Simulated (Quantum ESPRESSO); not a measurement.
LiCaH3, space group R-3c (No. 167):

```
CELL_PARAMETERS angstrom
      2.60557     1.50432     4.14244
     -2.60557     1.50432     4.14244
      0.00000    -3.00865     4.14244
ATOMIC_POSITIONS crystal
  Li 0.00000 0.00000 0.00000
  Li 0.50000 0.50000 0.50000
  Ca 0.25000 0.25000 0.25000
  Ca 0.75000 0.75000 0.75000
  H  0.69843 0.80157 0.25000
  H  0.30157 0.19843 0.75000
  H  0.25000 0.69843 0.80157
  H  0.75000 0.30157 0.19843
  H  0.80157 0.25000 0.69843
  H  0.19843 0.75000 0.30157
```
The cell comes from the Materials Project (a computed structure). It is LiCaH3 in R-3c; whether this form has been observed was not checked. Stability against distortions was not tested.

| site | Wyckoff letter | site symmetry |
|---|---|---|
| Li | b | -3 |
| Ca | a | 32 |
| H | e | 2 |

Cores are frozen. Against all-electron runs on small test molecules, this scheme's |Vzz| missed by −3 to +1 % on H. Ca had no test against all-electron runs.

Task: Where does symmetry force the field gradient to vanish or to be axial, and what does the PAW reconstruction of the field gradient on a scalar-relativistic PBE ground state (a modified build of Quantum ESPRESSO, JTH datasets) give?

Result: 
```json
[
 {"site": "Li", "by symmetry": "axial, η = 0 (an axis of order 3 or more)", "Vzz (a.u.)": "under 0.02", "η_Q": "–"},
 {"site": "Ca", "by symmetry": "axial, η = 0 (an axis of order 3 or more)", "Vzz (a.u.)": "0.067", "η_Q": "0.00"},
 {"site": "H", "by symmetry": "η is free", "Vzz (a.u.)": "0.021", "η_Q": "0.33"}
]
```
